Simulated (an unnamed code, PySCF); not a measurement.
Some isomers of C₄H₅FO, singlet:

A. O=C1CC(F)C1 [3-fluorocyclobutan-1-one]
B. CC1=C(F)OC1 [4-fluoro-3-methyl-2H-oxete]
C. FC1=CCOC1 [3-fluoro-2,5-dihydrofuran]
D. O=C[C@@H]1C[C@H]1F

Quantity: relative energy (0 K, with B3LYP-D3(BJ) harmonic zero-point energies from PySCF), kJ/mol. Structures are relaxed separately at B3LYP-D3(BJ)/def2-TZVP in the unnamed code, one conformer each, not searched for the lowest. Correlated levels leave the core frozen unless marked. No spin-orbit coupling. Non-relativistic. Basis-set limits of correlation are two-point, X^-3; Hartree-Fock from the larger set. The bracket is a focal-point correction in the basis named. Values are relative to the lowest entry of each level; other isomers of the formula, not listed, may lie lower.

```
   revPBE-D3(BJ)/def2-TZVPD (unnamed code + dftd3)  SCS-MP2/6-31G (unnamed code)  SCS-MP2/aug-cc-pVDZ (unnamed code)  RI-MP2/CBS(cc-pVTZ,cc-pVQZ)+[CCSD(T)-MP2]/cc-pVTZ (unnamed code)
-  -----------------------------------------  ----------------------  ----------------------------  ----------------------------------------------------------
A                                        0.0                     0.0                           0.0                                                         ___
B                                       94.7                   140.9                         109.8                                                         ___
C                                       50.3                    53.4                          51.1                                                         ___
D                                       42.5                    51.4                          46.5                                                         ___
```

### Question
Complete the blanks.

### Answer

- A, RI-MP2/CBS(cc-pVTZ,cc-pVQZ)+[CCSD(T)-MP2]/cc-pVTZ (unnamed code): 0.0
- B, RI-MP2/CBS(cc-pVTZ,cc-pVQZ)+[CCSD(T)-MP2]/cc-pVTZ (unnamed code): 95.8
- C, RI-MP2/CBS(cc-pVTZ,cc-pVQZ)+[CCSD(T)-MP2]/cc-pVTZ (unnamed code): 37.6
- D, RI-MP2/CBS(cc-pVTZ,cc-pVQZ)+[CCSD(T)-MP2]/cc-pVTZ (unnamed code): 46.3
